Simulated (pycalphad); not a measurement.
## Effect of Zn content in Sn-Zn

Computed with pycalphad from the COST 507 light-alloy database (1999), at 1 atm. These are 1990s assessments: newer ones move some temperatures and phases. Phase fractions are per mole of atoms.

```
alloy              liquidus (K)  first solid  solidus (K)               phases at 370 K
-----------------  ------------  -----------  -----------  ----------------------------
Sn-2.702Zn (wt.%)           492     bct (Sn)          472  bct (Sn) 0.95, hcp (Zn) 0.05
Sn-11.57Zn (wt.%)           503     hcp (Zn)          472  bct (Sn) 0.81, hcp (Zn) 0.19
Sn-18.22Zn (wt.%)           544     hcp (Zn)          472  bct (Sn) 0.71, hcp (Zn) 0.29
Sn-25.56Zn (wt.%)           577     hcp (Zn)          472  bct (Sn) 0.62, hcp (Zn) 0.38
```
